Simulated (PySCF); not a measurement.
Gas-phase reaction: MoO₃ + OH + H = MoO₂(OH)₂

Computed with PySCF and rigid-rotor harmonic-oscillator thermochemistry at 1 bar. S°(298 K) at PBE0/def2-TZVP differs from the NASA 1993 table for MoO₃ (+7 J/mol/K); whether the harmonic model or the table's entry is off was not settled. † marks an energy on the PBE0/def2-TZVP geometry and frequencies; other levels use their own. MP2 freezes the core. Open shells (unrestricted): OH (multiplicity 2, electronic degeneracy 4), H (multiplicity 2); the rest are closed-shell singlets. Spin-orbit splitting is ignored; it lowers the true energy and changes the entropy of OH. Mo: scalar-relativistic def2 core potential, no spin-orbit coupling. No R ln 2 is added for the mirror-image form of MoO₂(OH)₂. MP2 isn't extrapolated to the basis-set limit; its ΔH°(298 K) is -730.0 kJ in def2-SVP and -753.4 kJ in def2-TZVPP. The harmonic model lacks anharmonicity and excited electronic states, which grow with temperature; levels with a mode under 35 cm⁻¹ are left out. Strong static correlation: MoO₃.

```json
[
 {"level": "MP2/def2-TZVPP†", "ΔE electronic, kJ": "-786", "ΔH°(298 K), kJ": "-753", "ΔS°(298 K), J/K": "-252", "ΔG°(600 K), kJ": "-602"},
 {"level": "PBE/def2-SVP", "ΔE electronic, kJ": "-814", "ΔH°(298 K), kJ": "-783", "ΔS°(298 K), J/K": "-248", "ΔG°(600 K), kJ": "-633"},
 {"level": "PBE/def2-TZVP†", "ΔE electronic, kJ": "-797", "ΔH°(298 K), kJ": "-765", "ΔS°(298 K), J/K": "-252", "ΔG°(600 K), kJ": "-613"},
 {"level": "PBE0/def2-SVP†", "ΔE electronic, kJ": "-816", "ΔH°(298 K), kJ": "-784", "ΔS°(298 K), J/K": "-252", "ΔG°(600 K), kJ": "-632"},
 {"level": "LDA/def2-TZVP†", "ΔE electronic, kJ": "-921", "ΔH°(298 K), kJ": "-889", "ΔS°(298 K), J/K": "-252", "ΔG°(600 K), kJ": "-737"}
]
```
ΔH° is lowest at LDA/def2-TZVP† and highest at MP2/def2-TZVPP†. No reference value is set beside these.
